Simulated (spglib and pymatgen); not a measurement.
This cell was written in a non-standard basis with a shifted origin.

```cif
data_Ca8In16Ir8
_chemical_formula_sum 'Ca8 In16 Ir8'
_space_group_name_H-M_alt 'P 1'
_space_group_IT_number 1
_cell_length_a 17.79832
_cell_length_b 18.70358
_cell_length_c 9.72810
_cell_angle_alpha 99.027
_cell_angle_beta 110.838
_cell_angle_gamma 17.899
loop_
_space_group_symop_operation_xyz
  'x, y, z'
loop_
_atom_site_label
_atom_site_type_symbol
_atom_site_fract_x
_atom_site_fract_y
_atom_site_fract_z
_atom_site_occupancy
Ca1 Ca 0.17070 0.19844 0.01025 1
Ca2 Ca 0.39014 0.44338 0.97463 1
Ca3 Ca 0.97736 0.65136 0.26983 1
Ca4 Ca 0.74888 0.12026 0.51025 1
Ca5 Ca 0.98054 0.14818 0.76983 1
Ca6 Ca 0.19680 0.89630 0.23421 1
Ca7 Ca 0.38696 0.94656 0.47463 1
Ca8 Ca 0.61862 0.97448 0.73421 1
In1 In 0.17643 0.34259 0.85987 1
In2 In 0.57002 0.70068 0.21584 1
In3 In 0.19107 0.75215 0.38459 1
In4 In 0.95580 0.81490 0.10778 1
In5 In 0.96196 0.30874 0.60778 1
In6 In 0.74215 0.27687 0.35987 1
In7 In 0.41170 0.27984 0.13668 1
In8 In 0.62535 0.81787 0.88459 1
In9 In 0.77695 0.74207 0.46039 1
In10 In 0.56386 0.20684 0.71584 1
In11 In 0.34267 0.67635 0.96039 1
In12 In 0.59055 0.35267 0.78407 1
In13 In 0.80364 0.88790 0.52862 1
In14 In 0.02483 0.41839 0.28407 1
In15 In 0.79748 0.39406 0.02862 1
In16 In 0.40554 0.78600 0.63668 1
Ir1 Ir 0.55517 0.74629 0.94257 1
Ir2 Ir 0.29496 0.25043 0.18650 1
Ir3 Ir 0.32962 0.71577 0.68650 1
Ir4 Ir 0.81233 0.34845 0.30189 1
Ir5 Ir 0.27381 0.38697 0.80189 1
Ir6 Ir 0.09369 0.70777 0.44257 1
Ir7 Ir 0.07254 0.84431 0.05796 1
Ir8 Ir 0.03788 0.37897 0.55796 1
```

Q: Find the space group, the conventional cell and the occupied Wyckoff positions.

A: Orthorhombic, point group mmm, Pearson symbol oP32; the primitive cell holds 32 atoms. Sites, in one of the equivalent choices of origin:

Space group Pnma (No. 62); a = 15.975 Å, b = 7.848 Å, c = 5.748 Å, α = β = γ = 90.00°

```tsv
atom	site	symmetry	x	y	z
Ca	4c	.m.	0.1380	0.2500	0.5391
Ca	4c	.m.	0.3976	0.2500	0.2516
In	8d	1	0.0396	0.5540	0.2469
In	8d	1	0.2121	0.0503	0.0329
Ir	4c	.m.	0.1857	0.7500	0.2673
Ir	4c	.m.	0.0703	0.2500	0.0193
```

Coordinates from mp-20846 of the Materials Project (computed, not measured). Analysis: spglib and pymatgen, 0.01 Å.
